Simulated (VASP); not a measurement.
# K2Pt (Fm-3m): band edges, masses and strain, part 2 of 3

Wanted: where the band edges of K2Pt lie, how heavy the carriers are and how strain moves the gap. The start is a computed cell from the Materials Project.

VASP 6.6.1, plane waves and PAW; the level of theory is named at each step.

So far, least gap on mesh and path (eV): step 3 (bands on a dense mesh, PBEsol) 1.33; step 5 (bands with spin-orbit coupling, PBEsol, spin-orbit coupling) 0.915.

**8. Bands on the mesh of the strain series**

The unstrained gap is taken on the mesh of the strained cells, so that mesh errors cancel.

INCAR reads:

```
SYSTEM = K2Pt
PREC = Accurate
ENCUT = 400
EDIFF = 1E-06
NELM = 100
ISMEAR = 0
SIGMA = 0.02
LREAL = .FALSE.
ALGO = Normal
GGA = PS
NBANDS = 27
LASPH = .TRUE.
LORBIT = 11
LWAVE = .FALSE.
LCHARG = .FALSE.
KPAR = 4
ISIF = 2
```

POSCAR reads:

```
K2Pt
1.0
    0.0000000000      3.7814630000      3.7814630000
    3.7814630000      0.0000000000      3.7814630000
    3.7814630000      3.7814630000      0.0000000000
K Pt
2 1
Direct
    0.7500000000      0.7500000000      0.7500000000
    0.2500000000      0.2500000000      0.2500000000
    0.0000000000      0.0000000000      0.0000000000
```

KPOINTS reads:

```
Automatic mesh
0
Gamma
6 6 6
0 0 0
```

KPOINTS_OPT reads:

```
Line mode
16
Line-mode
Reciprocal
  0.00000000   0.00000000   0.00000000 GAMMA
  0.50000000   0.00000000   0.50000000 X

  0.50000000   0.00000000   0.50000000 X
  0.50000000   0.25000000   0.75000000 W

  0.50000000   0.25000000   0.75000000 W
  0.37500000   0.37500000   0.75000000 K

  0.37500000   0.37500000   0.75000000 K
  0.00000000   0.00000000   0.00000000 GAMMA

  0.00000000   0.00000000   0.00000000 GAMMA
  0.50000000   0.50000000   0.50000000 L

  0.50000000   0.50000000   0.50000000 L
  0.62500000   0.25000000   0.62500000 U

  0.62500000   0.25000000   0.62500000 U
  0.50000000   0.25000000   0.75000000 W

  0.50000000   0.25000000   0.75000000 W
  0.50000000   0.50000000   0.50000000 L

  0.50000000   0.50000000   0.50000000 L
  0.37500000   0.37500000   0.75000000 K

  0.62500000   0.25000000   0.62500000 U
  0.50000000   0.00000000   0.50000000 X
```

The projector-augmented-wave data sets are K_sv and Pt (PBE family, release 64).

Started as:

```
$ mpirun -np 4 vasp_std
```

Run time: 2.4 min. Hardware: 4 MPI ranks of AMD EPYC 7571, shared host; peak memory 0.85 GiB.

This step gave:

- SCF cycles: 14
- bands: 27
- irreducible k-points: 16
- free energy (TOTEN): -8.771 eV
- Fermi energy: 0.4576 eV
- pressure: -0.5034 GPa
- least gap on mesh and path: 1.332 eV
- least direct gap on mesh and path: 1.402 eV

Electronic bands along the path, in eV, zero at the valence-band top; v1 is the highest filled band, c1 the lowest empty one:

| point | v4 | v3 | v2 | v1 | c1 | c2 | c3 | c4 |
| --- | --- | --- | --- | --- | --- | --- | --- | --- |
| Γ | -0.20 | -0.06 | -0.06 | -0.06 | 3.50 | 3.50 | 3.50 | 5.51 |
| 0.47 of the way | -0.17 | -0.11 | -0.06 | -0.06 | 2.35 | 3.79 | 3.79 | 5.24 |
| X | -0.34 | -0.06 | -0.06 | 0.00 | 1.57 | 3.74 | 4.15 | 4.15 |
| 0.47 of the way | -0.31 | -0.11 | -0.05 | -0.02 | 1.82 | 3.40 | 3.61 | 4.63 |
| W | -0.23 | -0.23 | -0.06 | -0.05 | 2.60 | 2.60 | 3.19 | 5.07 |
| 0.47 of the way | -0.26 | -0.18 | -0.06 | -0.06 | 2.26 | 2.76 | 3.54 | 4.90 |
| K | -0.27 | -0.14 | -0.07 | -0.05 | 2.11 | 2.74 | 4.20 | 4.41 |
| 0.47 of the way | -0.16 | -0.16 | -0.08 | -0.08 | 2.16 | 3.46 | 4.00 | 5.52 |
| Γ | -0.20 | -0.06 | -0.06 | -0.06 | 3.50 | 3.50 | 3.50 | 5.51 |
| 0.47 of the way | -0.17 | -0.12 | -0.07 | -0.07 | 2.39 | 3.77 | 3.77 | 5.88 |
| L | -0.15 | -0.14 | -0.07 | -0.07 | 1.33 | 4.15 | 4.15 | 6.08 |
| 0.53 of the way | -0.18 | -0.14 | -0.11 | -0.07 | 1.74 | 3.30 | 4.18 | 4.92 |
| U | -0.27 | -0.14 | -0.07 | -0.05 | 2.11 | 2.74 | 4.20 | 4.41 |
| 0.53 of the way | -0.26 | -0.18 | -0.06 | -0.06 | 2.26 | 2.76 | 3.54 | 4.90 |
| W | -0.23 | -0.23 | -0.06 | -0.05 | 2.60 | 2.60 | 3.19 | 5.07 |
| 0.47 of the way | -0.18 | -0.18 | -0.10 | -0.06 | 1.86 | 3.19 | 3.96 | 4.98 |
| L | -0.15 | -0.14 | -0.07 | -0.07 | 1.33 | 4.15 | 4.15 | 6.08 |
| 0.47 of the way | -0.17 | -0.14 | -0.12 | -0.07 | 1.66 | 3.45 | 4.18 | 5.04 |
| K | -0.27 | -0.14 | -0.07 | -0.05 | 2.11 | 2.74 | 4.20 | 4.41 |
| jump to U | -0.27 | -0.14 | -0.07 | -0.05 | 2.11 | 2.74 | 4.20 | 4.41 |
| 0.47 of the way | -0.32 | -0.09 | -0.06 | -0.02 | 1.73 | 3.33 | 4.17 | 4.24 |
| X | -0.34 | -0.06 | -0.06 | 0.00 | 1.57 | 3.74 | 4.15 | 4.15 |

Of the projections kept (K, Pt), the largest for each band there; the rest of the weight can lie on other orbitals:

| point | v4 | v3 | v2 | v1 | c1 | c2 | c3 | c4 |
| --- | --- | --- | --- | --- | --- | --- | --- | --- |
| Γ | Pt 0.99 | Pt 0.98 | Pt 0.98 | Pt 0.98 | K 0.53 | K 0.53 | K 0.53 | Pt 0.95 |
| X | Pt 0.98 | Pt 0.98 | Pt 0.98 | Pt 1.00 | Pt 0.51 | Pt 0.64 | Pt 0.61 | Pt 0.61 |
| W | Pt 0.98 | Pt 0.98 | Pt 1.00 | Pt 0.98 | Pt 0.60 | Pt 0.60 | Pt 0.67 | K 0.52 |
| K | Pt 0.98 | Pt 0.98 | Pt 0.98 | Pt 1.00 | Pt 0.58 | Pt 0.66 | Pt 0.59 | Pt 0.51 |
| Γ | Pt 0.99 | Pt 0.98 | Pt 0.98 | Pt 0.98 | K 0.53 | K 0.53 | K 0.53 | Pt 0.95 |
| L | Pt 0.99 | Pt 0.98 | Pt 0.98 | Pt 0.98 | K 0.54 | Pt 0.52 | Pt 0.52 | K 0.78 |

The value for the least gap on mesh and path stays at 1.33 eV, as in step 3 (changed since: k-mesh 6×6×6 and points per path segment 16).

**9. Strained cell, atoms relaxed, strain hydrostatic -0.5 %**

Strain can move atoms inside the cell where symmetry leaves them free, so a relaxation comes before the gap is read.

INCAR: that of step 8 with these lines changed.

```diff
@@ -10,3 +10,3 @@
 GGA = PS
-NBANDS = 27
+NBANDS = 20
 LASPH = .TRUE.
@@ -16,2 +16,5 @@
 KPAR = 4
+IBRION = 2
+NSW = 30
 ISIF = 2
+EDIFFG = -0.003
```

POSCAR reads:

```
K2Pt
1.0
    0.0000000000      3.7625556850      3.7625556850
    3.7625556850      0.0000000000      3.7625556850
    3.7625556850      3.7625556850      0.0000000000
K Pt
2 1
Direct
    0.7500000000      0.7500000000      0.7500000000
    0.2500000000      0.2500000000      0.2500000000
    0.0000000000      0.0000000000      0.0000000000
```

KPOINTS is that of step 8.

Started as:

```
$ mpirun -np 4 vasp_std
```

Wall time 24 s (4 MPI ranks); peak memory 0.74 GiB; 91 s of CPU time.

The forces vanish from the start, and no atom moves.

Numbers from this step:

```yaml
bands: 20
free_energy_toten: -8.775 eV
fermi_energy: 0.4889 eV
pressure: -0.2770 GPa
gap_on_the_k_mesh: 1.358 eV
least_direct_gap_on_the_k_mesh: 1.427 eV
```

**10. Bands of the strained cell, strain hydrostatic -0.5 %**

The gap is read at the strained, relaxed geometry.

INCAR: that of step 9 with these lines changed.

```diff
@@ -10,3 +10,3 @@
 GGA = PS
-NBANDS = 20
+NBANDS = 27
 LASPH = .TRUE.
@@ -16,5 +16,2 @@
 KPAR = 4
-IBRION = 2
-NSW = 30
 ISIF = 2
-EDIFFG = -0.003
```

POSCAR is that of step 9.

KPOINTS is that of step 9.

KPOINTS_OPT is that of step 8.

Started as:

```
$ mpirun -np 4 vasp_std
```

It took 2.5 min on 4 MPI ranks; peak memory 0.85 GiB; 9.7 min of CPU time.

This step gave:

```yaml
bands: 27
fermi_energy: 0.4582 eV
pressure: -0.2744 GPa
least_gap_on_mesh_and_path: 1.358 eV
least_direct_gap_on_mesh_and_path: 1.427 eV
```

Electronic bands along the path, in eV, zero at the valence-band top; v1 is the highest filled band, c1 the lowest empty one:

| point | v4 | v3 | v2 | v1 | c1 | c2 | c3 | c4 |
| --- | --- | --- | --- | --- | --- | --- | --- | --- |
| Γ | -0.20 | -0.06 | -0.06 | -0.06 | 3.52 | 3.52 | 3.52 | 5.58 |
| 0.47 of the way | -0.17 | -0.11 | -0.06 | -0.06 | 2.37 | 3.82 | 3.82 | 5.29 |
| X | -0.34 | -0.06 | -0.06 | 0.00 | 1.59 | 3.78 | 4.21 | 4.21 |
| 0.47 of the way | -0.32 | -0.12 | -0.05 | -0.02 | 1.85 | 3.44 | 3.66 | 4.68 |
| W | -0.24 | -0.24 | -0.06 | -0.05 | 2.64 | 2.64 | 3.23 | 5.11 |
| 0.47 of the way | -0.26 | -0.18 | -0.06 | -0.06 | 2.29 | 2.81 | 3.59 | 4.95 |
| K | -0.27 | -0.15 | -0.07 | -0.05 | 2.14 | 2.78 | 4.26 | 4.45 |
| 0.53 of the way | -0.16 | -0.14 | -0.07 | -0.07 | 2.31 | 3.59 | 3.94 | 5.70 |
| Γ | -0.20 | -0.06 | -0.06 | -0.06 | 3.52 | 3.52 | 3.52 | 5.58 |
| 0.53 of the way | -0.17 | -0.13 | -0.07 | -0.07 | 2.22 | 3.87 | 3.87 | 5.94 |
| L | -0.15 | -0.14 | -0.07 | -0.07 | 1.36 | 4.19 | 4.19 | 6.13 |
| 0.53 of the way | -0.18 | -0.14 | -0.11 | -0.07 | 1.78 | 3.34 | 4.23 | 4.96 |
| U | -0.27 | -0.15 | -0.07 | -0.05 | 2.14 | 2.78 | 4.26 | 4.45 |
| 0.47 of the way | -0.26 | -0.18 | -0.06 | -0.06 | 2.26 | 2.80 | 3.68 | 4.89 |
| W | -0.24 | -0.24 | -0.06 | -0.05 | 2.64 | 2.64 | 3.23 | 5.11 |
| 0.53 of the way | -0.17 | -0.16 | -0.11 | -0.07 | 1.79 | 3.38 | 4.09 | 5.06 |
| L | -0.15 | -0.14 | -0.07 | -0.07 | 1.36 | 4.19 | 4.19 | 6.13 |
| 0.47 of the way | -0.17 | -0.14 | -0.12 | -0.07 | 1.69 | 3.50 | 4.22 | 5.08 |
| K | -0.27 | -0.15 | -0.07 | -0.05 | 2.14 | 2.78 | 4.26 | 4.45 |
| jump to U | -0.27 | -0.15 | -0.07 | -0.05 | 2.14 | 2.78 | 4.26 | 4.45 |
| 0.47 of the way | -0.32 | -0.09 | -0.06 | -0.02 | 1.76 | 3.38 | 4.23 | 4.29 |
| X | -0.34 | -0.06 | -0.06 | 0.00 | 1.59 | 3.78 | 4.21 | 4.21 |

Of the projections kept (K, Pt), the largest for each band there; the rest of the weight can lie on other orbitals:

| point | v4 | v3 | v2 | v1 | c1 | c2 | c3 | c4 |
| --- | --- | --- | --- | --- | --- | --- | --- | --- |
| Γ | Pt 0.99 | Pt 0.97 | Pt 0.98 | Pt 0.98 | K 0.53 | K 0.53 | K 0.53 | Pt 0.95 |
| X | Pt 0.98 | Pt 0.98 | Pt 0.98 | Pt 1.00 | Pt 0.51 | Pt 0.64 | Pt 0.61 | Pt 0.61 |
| W | Pt 0.98 | Pt 0.98 | Pt 1.00 | Pt 0.98 | Pt 0.59 | Pt 0.59 | Pt 0.66 | K 0.52 |
| K | Pt 0.98 | Pt 0.98 | Pt 0.98 | Pt 1.00 | Pt 0.57 | Pt 0.65 | Pt 0.59 | Pt 0.51 |
| Γ | Pt 0.99 | Pt 0.97 | Pt 0.98 | Pt 0.98 | K 0.53 | K 0.53 | K 0.53 | Pt 0.95 |
| L | Pt 0.99 | Pt 0.98 | Pt 0.98 | Pt 0.98 | K 0.54 | Pt 0.52 | Pt 0.52 | K 0.78 |

For the least gap on mesh and path, step 8 gave 1.33 eV; this run, with strain hydrostatic -0.5 %, gives 1.36 eV.

**11. Strained cell, atoms relaxed, strain hydrostatic 0.5 %**

INCAR: that of step 10 with these lines changed.

```diff
@@ -10,3 +10,3 @@
 GGA = PS
-NBANDS = 27
+NBANDS = 20
 LASPH = .TRUE.
@@ -16,2 +16,5 @@
 KPAR = 4
+IBRION = 2
+NSW = 30
 ISIF = 2
+EDIFFG = -0.003
```

POSCAR reads:

```
K2Pt
1.0
    0.0000000000      3.8003703150      3.8003703150
    3.8003703150      0.0000000000      3.8003703150
    3.8003703150      3.8003703150      0.0000000000
K Pt
2 1
Direct
    0.7500000000      0.7500000000      0.7500000000
    0.2500000000      0.2500000000      0.2500000000
    0.0000000000      0.0000000000      0.0000000000
```

KPOINTS is that of step 10.

Started as:

```
$ mpirun -np 4 vasp_std
```

Wall time 23 s (4 MPI ranks); peak memory 0.75 GiB.

The forces vanish from the start, and no atom moves.

**12. Bands of the strained cell, strain hydrostatic 0.5 %**

INCAR: that of step 11 with these lines changed.

```diff
@@ -10,3 +10,3 @@
 GGA = PS
-NBANDS = 20
+NBANDS = 27
 LASPH = .TRUE.
@@ -16,5 +16,2 @@
 KPAR = 4
-IBRION = 2
-NSW = 30
 ISIF = 2
-EDIFFG = -0.003
```

POSCAR is that of step 11.

KPOINTS is that of step 11.

KPOINTS_OPT is that of step 10.

Started as:

```
$ mpirun -np 4 vasp_std
```

Run time: 2.4 min. Hardware: 4 MPI ranks; peak memory 0.85 GiB.

The run ends at a pressure of -0.72 GPa.

**13. Strained cell, atoms relaxed, strain along x -0.5 %**

INCAR: that of step 12 with these lines changed.

```diff
@@ -10,3 +10,3 @@
 GGA = PS
-NBANDS = 27
+NBANDS = 20
 LASPH = .TRUE.
@@ -16,2 +16,5 @@
 KPAR = 4
+IBRION = 2
+NSW = 30
 ISIF = 2
+EDIFFG = -0.003
```

POSCAR reads:

```
K2Pt
1.0
    0.0000000000      3.7814630000      3.7814630000
    3.7625556850      0.0000000000      3.7814630000
    3.7625556850      3.7814630000      0.0000000000
K Pt
2 1
Direct
    0.7500000000      0.7500000000      0.7500000000
    0.2500000000      0.2500000000      0.2500000000
    0.0000000000      0.0000000000      0.0000000000
```

KPOINTS is that of step 12.

Started as:

```
$ mpirun -np 4 vasp_std
```

Elapsed: 40 s, on 4 MPI ranks; peak memory 0.81 GiB.

The run keeps the 16 symmetry operations of its start, so it cannot find a distortion of lower symmetry.

The forces vanish from the start, and no atom moves.

**14. Bands of the strained cell, strain along x -0.5 %**

INCAR: that of step 13 with these lines changed.

```diff
@@ -10,3 +10,3 @@
 GGA = PS
-NBANDS = 20
+NBANDS = 27
 LASPH = .TRUE.
@@ -16,5 +16,2 @@
 KPAR = 4
-IBRION = 2
-NSW = 30
 ISIF = 2
-EDIFFG = -0.003
```

POSCAR is that of step 13.

KPOINTS is that of step 13.

KPOINTS_OPT reads:

```
Line mode
16
Line-mode
Reciprocal
  0.00000000   0.00000000   0.00000000 GAMMA
  0.50000000   0.00000000   0.50000000 X

  0.50000000   0.00000000   0.50000000 X
  0.75251888   0.25251888   0.50000000 Y

  0.75251888   0.25251888   0.50000000 Y
  0.75251888   0.37625944   0.37625944 S

  0.75251888   0.37625944   0.37625944 S
  0.00000000   0.00000000   0.00000000 GAMMA

  0.00000000   0.00000000   0.00000000 GAMMA
  0.00000000  -0.50000000  -0.50000000 Z

  0.00000000  -0.50000000  -0.50000000 Z
  0.24748112  -0.37625944  -0.37625944 S1

  0.24748112  -0.37625944  -0.37625944 S1
  0.50000000   0.00000000   0.00000000 N

  0.50000000   0.00000000   0.00000000 N
  0.50000000  -0.25000000   0.25000000 P

  0.50000000  -0.25000000   0.25000000 P
  0.24748112  -0.50000000  -0.25251888 Y1

  0.24748112  -0.50000000  -0.25251888 Y1
  0.00000000  -0.50000000  -0.50000000 Z

  0.50000000   0.00000000   0.50000000 X
  0.50000000  -0.25000000   0.25000000 P
```

Started as:

```
$ mpirun -np 4 vasp_std
```

Wall time 2.6 min (4 MPI ranks); peak memory 0.99 GiB.

The electronic bands at the labelled points (eV, zero at the valence-band top; v1 is the highest filled band, c1 the lowest empty one):

| point | v4 | v3 | v2 | v1 | c1 | c2 | c3 | c4 |
| --- | --- | --- | --- | --- | --- | --- | --- | --- |
| Γ | -0.20 | -0.06 | -0.06 | -0.06 | 3.50 | 3.50 | 3.52 | 5.53 |
| 0.47 of the way | -0.17 | -0.11 | -0.06 | -0.06 | 2.36 | 3.80 | 3.81 | 5.25 |
| X | -0.34 | -0.06 | -0.06 | 0.00 | 1.57 | 3.75 | 4.17 | 4.18 |
| 0.53 of the way | -0.31 | -0.13 | -0.05 | -0.03 | 1.90 | 3.37 | 3.50 | 4.73 |
| Y | -0.24 | -0.23 | -0.06 | -0.05 | 2.60 | 2.62 | 3.20 | 5.07 |
| 0.53 of the way | -0.26 | -0.17 | -0.06 | -0.06 | 2.23 | 2.78 | 3.64 | 4.84 |
| S | -0.27 | -0.14 | -0.06 | -0.05 | 2.12 | 2.76 | 4.20 | 4.41 |
| 0.47 of the way | -0.16 | -0.16 | -0.08 | -0.07 | 2.17 | 3.48 | 4.00 | 5.52 |
| Γ | -0.20 | -0.06 | -0.06 | -0.06 | 3.50 | 3.50 | 3.52 | 5.53 |
| 0.53 of the way | -0.20 | -0.10 | -0.06 | -0.06 | 2.20 | 3.86 | 3.86 | 5.02 |
| Z | -0.34 | -0.05 | -0.05 | 0.00 | 1.59 | 3.76 | 4.15 | 4.15 |
| 0.53 of the way | -0.32 | -0.09 | -0.06 | -0.02 | 1.75 | 3.35 | 4.17 | 4.25 |
| S1 | -0.27 | -0.14 | -0.06 | -0.05 | 2.12 | 2.76 | 4.20 | 4.41 |
| 0.53 of the way | -0.17 | -0.14 | -0.12 | -0.07 | 1.67 | 3.48 | 4.18 | 5.04 |
| N | -0.15 | -0.14 | -0.07 | -0.07 | 1.34 | 4.15 | 4.17 | 6.10 |
| 0.47 of the way | -0.17 | -0.16 | -0.11 | -0.07 | 1.76 | 3.35 | 4.06 | 5.05 |
| P | -0.24 | -0.24 | -0.06 | -0.06 | 2.61 | 2.61 | 3.19 | 5.11 |
| 0.47 of the way | -0.27 | -0.15 | -0.07 | -0.05 | 2.12 | 2.74 | 4.19 | 4.47 |
| Y1 | -0.24 | -0.23 | -0.06 | -0.05 | 2.60 | 2.62 | 3.20 | 5.07 |
| 0.47 of the way | -0.31 | -0.13 | -0.05 | -0.03 | 1.91 | 3.37 | 3.50 | 4.71 |
| Z | -0.34 | -0.05 | -0.05 | 0.00 | 1.59 | 3.76 | 4.15 | 4.15 |
| jump to X | -0.34 | -0.06 | -0.06 | 0.00 | 1.57 | 3.75 | 4.17 | 4.18 |
| 0.47 of the way | -0.31 | -0.12 | -0.06 | -0.02 | 1.83 | 3.41 | 3.63 | 4.66 |
| P | -0.24 | -0.24 | -0.06 | -0.06 | 2.61 | 2.61 | 3.19 | 5.11 |

Of the projections kept (K, Pt), the largest for each band there; the rest of the weight can lie on other orbitals:

| point | v4 | v3 | v2 | v1 | c1 | c2 | c3 | c4 |
| --- | --- | --- | --- | --- | --- | --- | --- | --- |
| Γ | Pt 0.99 | Pt 0.98 | Pt 0.98 | Pt 0.98 | K 0.53 | K 0.53 | K 0.53 | Pt 0.95 |
| X | Pt 0.98 | Pt 0.98 | Pt 0.98 | Pt 1.00 | Pt 0.51 | Pt 0.64 | Pt 0.62 | Pt 0.61 |
| Y | Pt 0.98 | Pt 0.98 | Pt 1.00 | Pt 0.98 | Pt 0.60 | Pt 0.59 | Pt 0.67 | K 0.52 |
| S | Pt 0.98 | Pt 0.98 | Pt 0.98 | Pt 1.00 | Pt 0.58 | Pt 0.65 | Pt 0.59 | Pt 0.51 |
| Γ | Pt 0.99 | Pt 0.98 | Pt 0.98 | Pt 0.98 | K 0.53 | K 0.53 | K 0.53 | Pt 0.95 |
| Z | Pt 0.98 | Pt 0.98 | Pt 0.98 | Pt 1.00 | Pt 0.51 | Pt 0.64 | Pt 0.61 | Pt 0.61 |

For the least gap on mesh and path, step 8 gave 1.33 eV; this run, with strain along x -0.5 %, gives 1.34 eV.

**15. Strained cell, atoms relaxed, strain along x 0.5 %**

INCAR: that of step 14 with these lines changed.

```diff
@@ -10,3 +10,3 @@
 GGA = PS
-NBANDS = 27
+NBANDS = 20
 LASPH = .TRUE.
@@ -16,2 +16,5 @@
 KPAR = 4
+IBRION = 2
+NSW = 30
 ISIF = 2
+EDIFFG = -0.003
```

POSCAR reads:

```
K2Pt
1.0
    0.0000000000      3.7814630000      3.7814630000
    3.8003703150      0.0000000000      3.7814630000
    3.8003703150      3.7814630000      0.0000000000
K Pt
2 1
Direct
    0.7500000000      0.7500000000      0.7500000000
    0.2500000000      0.2500000000      0.2500000000
    0.0000000000      0.0000000000      0.0000000000
```

KPOINTS is that of step 14.

Started as:

```
$ mpirun -np 4 vasp_std
```

Elapsed: 34 s, on 4 MPI ranks; peak memory 0.82 GiB; 2.2 min of CPU time.

The forces vanish from the start, and no atom moves.

(Part 2 of 3 ends here.)

[Lines on the potential files, build, host, timing and source positions are cut from VASP's logs without a mark.]

[Logs are printed without paths, hosts, clocks, repeated set-up lines and the standing remarks that a program may print on its own settings, such as how far it seeks lower states.]

[Hosts, paths, dates, database ids (printed as entryN), source tags and the programs' standing remarks are cut or masked in the printed files.]

[In band tables of VASP the shares of atoms and orbitals are scaled to a sum of 1 inside the atoms' spheres.]

[Gaps and slopes under strain along one axis are those of the sampled path and mesh points; where strain splits equal valleys, another of them can be the edge.]
